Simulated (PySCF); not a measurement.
Gas-phase reaction: HNC + 6 C₂H₃ (vinyl) → CH₂NH + 4 C₃H₄ (propyne)

Computed with PySCF (xtb for GFN2) and rigid-rotor harmonic-oscillator thermochemistry at 1 bar. † marks an energy on the PBE0/def2-TZVP geometry and frequencies; other levels use their own. Open shells (unrestricted): C₂H₃ (vinyl) (multiplicity 2); the rest are closed-shell singlets. GFN2 has no spin-polarisation term. CH₂NH: computed as isolated molecules; such fragments, hydroxides, amides, oligomers or adducts are transient or little studied in the gas.

GFN2-xTB gives ΔH°(298 K) = -1561 kJ.

Task: What do ωB97M-V/def2-TZVP†, ωB97X-V/def2-TZVP†, PBE/def2-TZVP† give?

Result: ωB97M-V/def2-TZVP†: -1136 kJ; ωB97X-V/def2-TZVP†: -1130 kJ; PBE/def2-TZVP†: -1098 kJ. For scale, ΔH°(298 K) is -1561 kJ at this level, -1136 kJ at ωB97M-V/def2-TZVP†, and runs from -1561 to -1022 kJ over the 14 levels computed († marks an energy on the PBE0/def2-TZVP geometry).
